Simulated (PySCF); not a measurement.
Gas-phase reaction: 2 BF3.H2O + B ⇌ 2 BF2OH + BH2F + F

Computed with PySCF (xtb for GFN2) and rigid-rotor harmonic-oscillator thermochemistry at 1 bar. † marks an energy on the PBE0/def2-TZVP geometry and frequencies; other levels use their own. 6-31G* has spherical d functions here. Open shells (unrestricted): B (multiplicity 2, electronic degeneracy 6), F (multiplicity 2, electronic degeneracy 6); the rest are closed-shell singlets. GFN2 has no spin-polarisation term. Spin-orbit splitting is ignored; it lowers the true energy and changes the entropy of B, F. B3LYP is the form with VWN-RPA correlation. Adducts (BF3.H2O) have no counterpoise correction, and HF, PBE, BLYP, B3LYP and PBE0 lack dispersion. BF3.H2O, BF2OH, BH2F: computed as isolated molecules; such fragments, hydroxides, amides, oligomers or adducts are transient or little studied in the gas. The harmonic model lacks anharmonicity and excited electronic states, which grow with temperature; levels with a mode under 35 cm⁻¹ are left out. Internal rotation in BF3.H2O, BF2OH is treated as a harmonic vibration of one conformer, which makes the entropy rough.

```
level               ΔE electronic, kJ  ΔH°(298 K), kJ  ΔS°(298 K), J/K  ΔG°(1800 K), kJ
------------------  -----------------  --------------  ---------------  ---------------
B3LYP/6-31G*                     -218            -228              137             -435
B3LYP/def2-TZVP†                 -212            -224              133             -425
BLYP/def2-TZVP†                  -211            -222              133             -423
GFN2-xTB                         -502            -509              133             -712
HF/def2-TZVP†                    -275            -287              133             -488
M06-2X/def2-TZVP†                -179            -190              133             -392
PBE/def2-SVP                     -165            -176              146             -401
PBE0/def2-QZVP†                  -196            -207              133             -408
PBE0/def2-SVP†                   -181            -192              133             -394
ωB97M-V/def2-TZVP†               -180            -191              133             -392
ωB97X-V/def2-TZVP†               -185            -196              133             -398
```
ΔH° is lowest at GFN2-xTB and highest at PBE/def2-SVP. No reference value is set beside these.
